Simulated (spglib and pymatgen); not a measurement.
Film: KTl2MoF6, Fm-3m (No. 225), a = b = c = 9.2668 Å, α = β = γ = 90.00°.

Substrate: InP, F-43m (No. 216), a = b = c = 5.9039 Å, α = β = γ = 90.00°; face (111).

### Question
How well do low-index faces of KTl2MoF6 match InP (111)? Give a small common cell within about 3 % in length and 1 % in angle.

### Answer
This is not unique; one that fits is lattice matching after Zur and McGill, cells up to 250 Å², about 3 % in length and 1 % in angle, strain as put on the film; geometry alone, chemistry at the interface ignored.

```csv
film face,film meshes,substrate meshes,area (Å²),side 1 (Å),side 2 (Å),angle (°),strain 1 (%),strain 2 (%)
(001),none,–,–,–,–,–,–,–
(110),none,–,–,–,–,–,–,–
(111),3,7,105.7,11.05,11.05,60.0,-2.7,-2.7
(211),none,–,–,–,–,–,–,–
```

InP: Structure: Materials Project mp-20351, relaxed with DFT.

Coordinates from mp-560959 of the Materials Project (computed, not measured). By spglib and pymatgen, symprec 0.01 Å.
